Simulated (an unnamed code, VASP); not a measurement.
# InP in two plane-wave programs

Aim: how closely do two programs agree when they are given the same cell, functional and k mesh? The cell is a member of a volume series, scaled by 0.985 from a relaxed one, so a pressure remains.

Calculated with the unnamed code; plane waves, with VASP 6.6.1 beside it; single point at LDA and single point at PBE with D3(BJ).

### Step 1. The starting structure

Symmetry: F-43m, No. 216, cubic system. The conventional cell has a = 5.799 Å, b = 5.799 Å, c = 5.799 Å, α = 90.00°, β = 90.00°, γ = 90.00°. In has 4 P at 2.51 Å nearest. Nearest to P lie 4 In at 2.51 Å. Farther neighbours are not listed.

Coordinates:

```cif
data_structure
_symmetry_space_group_name_H-M 'F-43m'
_symmetry_Int_Tables_number 216
_cell_length_a 5.7987
_cell_length_b 5.7987
_cell_length_c 5.7987
_cell_angle_alpha 90.000
_cell_angle_beta 90.000
_cell_angle_gamma 90.000
_cell_volume 194.98
loop_
_atom_site_label
_atom_site_type_symbol
_atom_site_symmetry_multiplicity
_atom_site_Wyckoff_symbol
_atom_site_fract_x
_atom_site_fract_y
_atom_site_fract_z
_atom_site_occupancy
In1 In 4 a 0.00000 0.00000 0.00000 1
P1 P 4 c 0.25000 0.25000 0.25000 1
```

### Step 2. VASP: single point, LDA, volume scaled by 0.985

A single point gives forces, pressure and levels at one fixed geometry, so differences don't come from the geometry; what else differs is listed under the comparison.

Lines of VASP's logs that name or quote its potential files are left out.

The input asks for a relaxation, which ended at its first step since no free force or stress exceeded the threshold; so it serves as a single point.

File INCAR:

```
SYSTEM = InP
PREC = Accurate
ENCUT = 450
EDIFF = 1E-06
NELM = 100
ISMEAR = 0
SIGMA = 0.03
LREAL = .FALSE.
ALGO = Normal
GGA = CA
NBANDS = 15
LORBIT = 11
LWAVE = .FALSE.
LCHARG = .FALSE.
KPAR = 8
IBRION = 2
NSW = 30
ISIF = 4
EDIFFG = -0.01
```

File POSCAR:

```
InP
1.0
    0.0000000000      2.8993458661      2.8993458661
    2.8993458661      0.0000000000      2.8993458661
    2.8993458661      2.8993458661      0.0000000000
In P
1 1
Direct
    0.0000000000      0.0000000000      0.0000000000
    0.7500000000      0.7500000000      0.7500000000
```

File KPOINTS:

```
Automatic mesh
0
Gamma
6 6 6
0 0 0
```

PAW data sets: In_d and P (LDA family, release 64).

Started as:

```sh
mpirun -np 8 vasp_std
```

Numbers of over 12 decimals in the logs are rounded to 6 here.

What it wrote:

```text
[banner, memory and clock lines left out]
running    8 mpi-ranks, on    1 nodes
 distrk:  each k-point on    1 cores,    8 groups
 distr:  one band on    1 cores,    1 groups

 POSCAR found type information on POSCAR InP
 POSCAR found :  2 types and       2 ions
|                                                                             |
|           W    W    AA    RRRRR   N    N  II  N    N   GGGG   !!!           |
|           W    W   A  A   R    R  NN   N  II  NN   N  G    G  !!!           |
|           W    W  A    A  R    R  N N  N  II  N N  N  G       !!!           |
|           W WW W  AAAAAA  RRRRR   N  N N  II  N  N N  G  GGG   !            |
|           WW  WW  A    A  R   R   N   NN  II  N   NN  G    G                |
|           W    W  A    A  R    R  N    N  II  N    N   GGGG   !!!           |
|                                                                             |
|     For optimal performance we recommend to set                             |
|       NCORE = 2 up to number-of-cores-per-socket                            |
|     NCORE specifies how many cores store one orbital (NPAR=cpu/NCORE).      |
|     This setting can greatly improve the performance of VASP for DFT.       |
|     The default, NCORE=1 might be grossly inefficient on modern             |
|     multi-core architectures or massively parallel machines. Do your        |
|     Unfortunately you need to use the default for GW and RPA                |
|     calculations (for HF NCORE is supported but not extensively tested      |
|     yet).                                                                   |
|                                                                             |

 LDA part: xc-table for (Slater(with rela. corr.)+CA(PZ))
 , standard interpolation
 POSCAR, INCAR and KPOINTS ok, starting setup
 FFT: planning ... GRIDC
 FFT: planning ... GRID_SOFT
 FFT: planning ... GRID
 WAVECAR not read
 entering main loop
       N       E                     dE             d eps       ncg     rms          rms(c)
DAV:   1     0.109560418055E+03    0.10956E+03   -0.77745E+03   488   0.120E+03
DAV:   2    -0.239330083307E+01   -0.11195E+03   -0.10800E+03   529   0.300E+02
DAV:   3    -0.990395605593E+01   -0.75107E+01   -0.74726E+01   606   0.795E+01
DAV:   4    -0.101037606520E+02   -0.19980E+00   -0.19971E+00   622   0.141E+01
DAV:   5    -0.101149008743E+02   -0.11140E-01   -0.11140E-01   717   0.290E+00    0.613E+00
DAV:   6    -0.970856058096E+01    0.40634E+00   -0.62006E-01   778   0.140E+01    0.368E+00
DAV:   7    -0.966267691527E+01    0.45884E-01   -0.16102E-01   681   0.347E+00    0.120E+00
DAV:   8    -0.965745222926E+01    0.52247E-02   -0.14968E-02   653   0.151E+00    0.437E-01
DAV:   9    -0.965719318800E+01    0.25904E-03   -0.12131E-03   655   0.416E-01    0.198E-01
DAV:  10    -0.965722425249E+01   -0.31064E-04   -0.16160E-04   762   0.152E-01    0.121E-01
DAV:  11    -0.965722765939E+01   -0.34069E-05   -0.33749E-05   741   0.968E-02    0.845E-02
DAV:  12    -0.965722501518E+01    0.26442E-05   -0.57499E-06   592   0.197E-02    0.144E-02
DAV:  13    -0.965722498706E+01    0.28120E-07   -0.44425E-07   394   0.382E-03
   1 F= -.96572250E+01 E0= -.96572250E+01  d E =-.965722E+01
 curvature:   0.00 expect dE= 0.000E+00 dE for cont linesearch  0.000E+00
 trial: gam= 0.00000 g(F)=  0.212E-46 g(S)=  0.394E-33 ort = 0.000E+00 (trialstep = 0.100E+01)
 search vector abs. value=  0.100E-09
 reached required accuracy - stopping structural energy minimisation
```

OUTCAR, selected parts (step 2):

```text
ion  position               nearest neighbor table
   1  0.000  0.000  0.000-   2 2.51   2 2.51   2 2.51   2 2.51
   2  0.750  0.750  0.750-   1 2.51   1 2.51   1 2.51   1 2.51

  LATTYP: Found a face centered cubic cell.
 ALAT       =     5.7986917322

 Subroutine GETGRP returns: Found 24 space group operations
 (whereof 24 operations were pure point group operations)

The static configuration has the point symmetry T_d .

 Found     16 irreducible k-points:

   k-points           NKPTS =     16   k-points in BZ     NKDIM =     16   number of bands    NBANDS=     15

   dimension x,y,z NGX =    28 NGY =   28 NGZ =   28
   dimension x,y,z NGXF=    56 NGYF=   56 NGZF=   56

   ENCUT  =  450.0 eV  33.07 Ry    5.75 a.u.   7.09  7.09  7.09*2*pi/ulx,y,z

   NELECT =      18.0000    total number of electrons

 k-points in reciprocal lattice and weights: Automatic mesh
   0.00000000  0.00000000  0.00000000       0.005
   0.16666667  0.00000000  0.00000000       0.037
   0.33333333  0.00000000  0.00000000       0.037
   0.50000000  0.00000000  0.00000000       0.019
   0.16666667  0.16666667  0.00000000       0.028
   0.33333333  0.16666667  0.00000000       0.111
   0.50000000  0.16666667  0.00000000       0.111
  -0.33333333  0.16666667  0.00000000       0.111
  -0.16666667  0.16666667  0.00000000       0.056
[...]
-0.33333333  0.33333333  0.16666667       0.111
  -0.33333333  0.50000000  0.16666667       0.056

 average (electrostatic) potential at core
       1 -94.9196       2 -83.6648

 E-fermi :   5.5211

 k-point     1 :       0.0000    0.0000    0.0000
  band No.  band energies     occupation
    ...
      5      -8.7190      2.00000
      6      -6.3953      2.00000
      7       5.3772      2.00000
      8       5.3772      2.00000
      9       5.3772      2.00000
     10       6.0582      0.00000
     11       9.3324      0.00000
     12       9.3324      0.00000
     13       9.3324      0.00000
     14      13.8081      0.00000
    ...

 k-point     2 :       0.1667    0.0000    0.0000
  band No.  band energies     occupation
    ...
      5      -8.7186      2.00000
      6      -6.0628      2.00000
      7       3.1101      2.00000
      8       5.0470      2.00000
      9       5.0470      2.00000
     10       7.1259      0.00000
     11       9.7775      0.00000
     12       9.7962      0.00000
     13       9.7962      0.00000
     14      13.9649      0.00000
    ...

 k-point     3 :       0.3333    0.0000    0.0000
  band No.  band energies     occupation
    ...
      5      -8.7113      2.00000
      6      -5.1969      2.00000
      7       0.6173      2.00000
      8       4.5435      2.00000
      9       4.5435      2.00000
     10       6.9364      0.00000
     11      10.1439      0.00000
     12      10.1439      0.00000
     13      11.5743      0.00000
     14      14.0994      0.00000
    ...

  Total        0.3402793      0.3402793      0.3402793      0.0000000      0.0000000      0.0000000
  in kB       11.1844862     11.1844862     11.1844862      0.0000000      0.0000000      0.0000000
  external PRESSURE =      11.1844862 kB  Pullay stress =       0.0000000 kB

  energy-cutoff  :      450.00
  volume of cell :       48.74
      direct lattice vectors                 reciprocal lattice vectors
     0.000000000  2.899345866  2.899345866    -0.172452692  0.172452692  0.172452692
     2.899345866  0.000000000  2.899345866     0.172452692 -0.172452692  0.172452692
     2.899345866  2.899345866  0.000000000     0.172452692  0.172452692 -0.172452692

 POSITION                                       TOTAL-FORCE (eV/Angst)
 -----------------------------------------------------------------------------------
      0.00000      0.00000      0.00000         0.000000      0.000000      0.000000
      4.34902      4.34902      4.34902        -0.000000     -0.000000     -0.000000
 -----------------------------------------------------------------------------------
    total drift:                                0.000000      0.000000      0.000000

  FREE ENERGIE OF THE ION-ELECTRON SYSTEM (eV)
  ---------------------------------------------------
  free  energy   TOTEN  =        -9.6572249871 eV

  energy  without entropy=       -9.6572249871  energy(sigma->0) =       -9.65722499

 reached required accuracy - stopping structural energy minimisation

 total charge
# of ion       s       p       d       tot
------------------------------------------
    1        0.845   0.820   9.902  11.566
    2        1.031   1.506   0.000   2.537
--------------------------------------------------
tot          1.876   2.326   9.902  14.103

[... 3 further parts left out ...]
```

The run keeps the 24 symmetry operations of its start, so it cannot find a distortion of lower symmetry.

### Step 3. The unnamed code: single point, LDA, volume scaled by 0.985

The unnamed code runs on its default PAW (the set named soft_2) files.

The same cell, functional (in two slightly different forms), mesh and smearing now go to the unnamed code, which takes its cutoff from its data sets.

File input.yaml:

```yaml
crystal:
  lattice:
    - [0.0, 2.89934587, 2.89934587]
    - [2.89934587, 0.0, 2.89934587]
    - [2.89934587, 2.89934587, 0.0]
  atoms:
    - { symbol: In, position: [0.0, 0.0, 0.0] }
    - { symbol: P, position: [0.75, 0.75, 0.75] }
hamiltonian:
  xc: lda
  pseudopotentials: { kind: paw }
kpoints:
  mp_grid: { grid: [6, 6, 6] }
scf:
  occupations: { method: gaussian, width: 0.03 }
  n_extra_bands: 4
output:
  forces: true
  stress: true
  eigenvalues: true
```

Started as:

```sh
dft run input.yaml --threads 2 --pin off --max-ram 4608MiB --backend cpu --events-out ev --progress --plain --runs-dir out
```

What it wrote:

```text
scf.n_extra_bands = 4 over 9 filled bands (N_el = 18.0): the run solves 13 bands
Engine: dft, aarch64-unknown-linux-gnu
Pseudopotentials: kind: paw
Pseudopotential: In, paw, valence charge 13, recommended cutoff 420 eV (normal), In.paw
Pseudopotential: P, paw, valence charge 5, recommended cutoff 420 eV (normal), P.paw
Functional definition: SPW92
  exchange = slater_x
  correlation = pw_c
Crystal: 2 atoms, lattice volume = 48.745 Å³
Basis set: ecut = 420 eV, 941 PW (Γ)
Bands: 13, of which v1, the nominal top of the filled ones, is band 9 counted from 1 (8 counted from 0)
Symmetry: 24 space group operations
Space group: F-43m (ITA 216), of the structure as read, at distance tolerance 3.7e-5 Å
k-points: 16 of 216 (time reversal used)
Non-local potential: In, projectors of the file, l = 0: 2, l = 1: 2, l = 2: 2, l = 3: 2
Non-local potential: P, projectors of the file, l = 0: 2, l = 1: 2, l = 2: 2
PAW form: soft (Blöchl's): semilocal exchange-correlation on the pseudo side does not see the compensation charge
PAW frozen core: In, regenerated for the run's functional, and the local potential with it (the file was generated under x = pbe(κ = 0.804, μ = 0.219515), c = pbe(β = 0.066725))
PAW frozen core: P, regenerated for the run's functional, and the local potential with it (the file was generated under x = pbe(κ = 0.804, μ = 0.219515), c = pbe(β = 0.066725))
PAW one-centre angular grid: In, 590 points (default); XC on 64 Gauss nodes
PAW one-centre angular grid: P, 110 points (default); XC on 64 Gauss nodes
Initial density: superposition of atomic densities (neutral atoms: chi_scale 0, normalization atom), corrected by the library's trained network
Initial wavefunctions: pseudopotential atomic-orbital guess
Functional: x = slater, c = lda
SCF iter   1: F=—  HF=-6183.546819 eV  |F-HF|=—  |Δ(HF+E_count)|=         —  Δρ=8.05e-3  dr2=3.09e-2  ethr=1.77e-3  ⟨swp⟩=6.2  Hψ=1392  notcnv=0
preconditioner: auto → none  [insulator: Δε(μ)=0.596 eV  Ē_g=14.715 eV  σ=0.030 eV  W_gap=1.00  n_scr=14 (ndim 8)  ℏωp=22.6 eV  f_vac=0.015  D(μ)=0.00/eV (n_scr^D=0)  ε∞_Penn≈3.4]
SCF iter   2: F=—  HF=-6183.536255 eV  |F-HF|=—  |Δ(HF+E_count)|=   1.06e-2  Δρ=2.53e-3  dr2=1.68e-3  ethr=1.72e-4  ⟨swp⟩=3.5  Hψ=530  notcnv=0
SCF iter   3: F=—  HF=-6183.535828 eV  |F-HF|=—  |Δ(HF+E_count)|=   4.28e-4  Δρ=7.73e-4  dr2=2.72e-4  ethr=9.34e-6  ⟨swp⟩=2.6  Hψ=425  notcnv=0
SCF iter   4: F=—  HF=-6183.535764 eV  |F-HF|=—  |Δ(HF+E_count)|=   6.33e-5  Δρ=2.48e-4  dr2=1.97e-5  ethr=1.51e-6  ⟨swp⟩=2.8  Hψ=347  notcnv=0
SCF iter   5: F=—  HF=-6183.535756 eV  |F-HF|=—  |Δ(HF+E_count)|=   8.12e-6  Δρ=2.40e-5  dr2=2.20e-7  ethr=1.09e-7  ⟨swp⟩=3.0  Hψ=383  notcnv=0
SCF iter   6: F=-6183.535756 eV  HF=-6183.535756 eV  |F-HF|=6.30e-10  |Δ(HF+E_count)|=   2.58e-9  Δρ=1.85e-6  dr2=1.18e-9  ethr=5.56e-10  ⟨swp⟩=7.0  Hψ=1013  notcnv=0
SCF 1 converged in 6 iterations: F = -6183.535756 eV  dr2 = 1.18e-9
  greatest PAW one-centre occupation: 0.982 electrons in one spin orbital (limit 2), on the In atom at site 0 (counted from 0), in its partial waves of l = 2
SCF converged after 6 iterations
Free energy (F): -6183.535756 eV
Harris-Foulkes:  -6183.535756 eV  (|F-HF|=6.30e-10)
Internal energy: -6183.535756 eV  (E = F + TS)
E sigma→0 (E₀):  -6183.535756 eV
Fermi energy:    7.492138 eV
--- Per-component energies (eV) ---
  E_band       = -50.906052
  E_kinetic    = 315.512616
  E_local      = -1383.435247  (includes V_loc(G=0)·N_el)
  E_nonlocal   = 405.837394
  E_hartree    = 543.238549
  E_xc         = -274.834395
  E_vxc        = -162.184512  (∫ρ·V_xc dr)
  E_paw        = -4556.431516  (= ΣΔE_a)
  E_vpaw       = -313.112980  (= ΣTr[D̂ρ^β])
  E_aug_tail   = 0.000029  (compensation charges beyond the density's cutoff)
  E_ewald      = -1233.825074
  E_core_change = 0.401888  (= ΣΔE_core)
  E_smearing   = -0.000000  (= −TS)
  E_closure    = 0.000000  (closes the sum)
  Σ components = -6183.535756   (vs F -6183.535756, Δ=0.00e0)
--- Forces (eV/Å), atoms counted from 1 ---
  atom   1  In    -0.00000000     0.00000000     0.00000000
  atom   2  P      0.00000000    -0.00000000    -0.00000000
  max |Σ_I F_I| component: 1.30e-16 eV/Å
--- Stress (GPa, compression-positive) ---
        1.064447       0.000000      -0.000000
       -0.000000       1.064447       0.000000
       -0.000000       0.000000       1.064447
  P = ⅓ Tr σ = 1.0644 GPa (10.644 kbar)
--- Band table (eV; the first three rows and the last of 16) ---
  k-point 0: bands = [... 5 lower, -4.6200, 7.1652, 7.1652, 7.1652, 7.8176, 11.1145, 11.1145, 11.1145]
  k-point 1: bands = [... 5 lower, -4.2873, 4.8881, 6.8350, 6.8350, 8.8952, 11.5585, 11.5775, 11.5776]
  k-point 2: bands = [... 5 lower, -3.4213, 2.3959, 6.3314, 6.3314, 8.7056, 11.9264, 11.9264, 13.3597]
  k-point 15: bands = [... 5 lower, -1.9774, 1.2559, 4.1754, 4.1804, 10.2963, 10.7142, 13.9032, 14.1557]
```

Wall time 0.81 s (2 threads of Arm Neoverse V1, shared host); peak memory 0.28 GiB; 1.4 s of CPU time.

The run ends at a pressure of 1.06 GPa.

### Step 4. Comparison

Known differences besides the potentials themselves: the two LDA forms differ slightly; the cutoff is 420 eV in the unnamed code and 450 eV in VASP; VASP's log shows a relativistic correction to its local exchange, the unnamed code's none. Total energies have different zeros and are not compared.

The two programs side by side:

| quantity | unnamed code | VASP | difference |
| --- | --- | --- | --- |
| pressure (GPa) | 1.06 | 1.12 | -0.05 |
| gap on the k mesh (eV) | 0.652 | 0.681 | -0.029 |

A gap on the mesh is an upper bound, since the band edges may lie between its points. The unnamed code's pressure holds a Pulay correction of 0.04 GPa; VASP's holds none.

### Step 5. Further runs

Further runs change the set-up of one program: the unnamed code's method, potentials or start, or VASP's data sets, cutoff or form of LDA. The table gives the unnamed code less VASP for each quantity, since a change that brings one quantity closer may part another.

| run | pressure (GPa) | gap on the k mesh (eV) |
| --- | --- | --- |
| as above | -0.054 | -0.029 |
| unnamed code's all-electron LAPW method | -0.054 | -0.031 |

The further unnamed-code run took 4.8 s on 2 threads of Arm Neoverse V1, shared host.

### Step 6. VASP: single point, LDA, volume scaled by 1.015

With cell and atoms fixed, the geometry can't cause a difference; cores, projectors, grids and the points listed under the comparison can. The cell compared in this pair holds 50.23 Å³, against 48.75 Å³ for the pair before.

The input asks for a relaxation, which ended at its first step since no free force or stress exceeded the threshold; so it serves as a single point.

INCAR is that of step 2.

File POSCAR:

```
InP
1.0
    0.0000000000      2.9284869731      2.9284869731
    2.9284869731      0.0000000000      2.9284869731
    2.9284869731      2.9284869731      0.0000000000
In P
1 1
Direct
    0.0000000000      0.0000000000      0.0000000000
    0.7500000000      0.7500000000      0.7500000000
```

KPOINTS is that of step 2.

Started as:

```sh
mpirun -np 8 vasp_std
```

What it wrote:

```text
[banner, memory and clock lines left out]
running    8 mpi-ranks, on    1 nodes
[...]
[... a notice as in an earlier step ...]

 LDA part: xc-table for (Slater(with rela. corr.)+CA(PZ))
 , standard interpolation
 POSCAR, INCAR and KPOINTS ok, starting setup
[...]
entering main loop
       N       E                     dE             d eps       ncg     rms          rms(c)
DAV:   1     0.104600538726E+03    0.10460E+03   -0.77709E+03   494   0.122E+03
DAV:   2    -0.291171398467E+01   -0.10751E+03   -0.10311E+03   529   0.293E+02
DAV:   3    -0.989952114047E+01   -0.69878E+01   -0.69550E+01   606   0.755E+01
DAV:   4    -0.100920819332E+02   -0.19256E+00   -0.19249E+00   610   0.139E+01
[...]
DAV:  11    -0.965767706882E+01   -0.47058E-05   -0.26913E-05   776   0.819E-02    0.646E-02
DAV:  12    -0.965767462510E+01    0.24437E-05   -0.50567E-06   578   0.209E-02    0.120E-02
DAV:  13    -0.965767459685E+01    0.28254E-07   -0.37815E-07   422   0.355E-03
   1 F= -.96576746E+01 E0= -.96576746E+01  d E =-.965767E+01
[...]
reached required accuracy - stopping structural energy minimisation
```

Parts of OUTCAR (step 6):

```text
  Total       -0.3216561     -0.3216561     -0.3216561     -0.0000000     -0.0000000     -0.0000000
  in kB      -10.2598845    -10.2598845    -10.2598845     -0.0000000     -0.0000000     -0.0000000
  external PRESSURE =     -10.2598845 kB  Pullay stress =       0.0000000 kB

 POSITION                                       TOTAL-FORCE (eV/Angst)
 -----------------------------------------------------------------------------------
      0.00000      0.00000      0.00000        -0.000000     -0.000000     -0.000000
      4.39273      4.39273      4.39273         0.000000      0.000000      0.000000
 -----------------------------------------------------------------------------------
    total drift:                               -0.000000     -0.000000      0.000000

  FREE ENERGIE OF THE ION-ELECTRON SYSTEM (eV)
  ---------------------------------------------------
  free  energy   TOTEN  =        -9.6576745969 eV

  energy  without entropy=       -9.6576745969  energy(sigma->0) =       -9.65767460

[... 2 parts as in an earlier step ...]

[... 2 further parts left out ...]
[key lines of the parts left out:]
E-fermi :   5.2464
```

(Continued in part 2 of 2.)

[Lines on the potential files, build, host, timing and source positions are cut from VASP's logs without a mark.]

[Logs are printed without paths, hosts, clocks, repeated set-up lines and the standing remarks that a program may print on its own settings, such as how far it seeks lower states.]

[Hosts, paths, dates, database ids (printed as entryN), source tags and the programs' standing remarks are cut or masked in the printed files.]
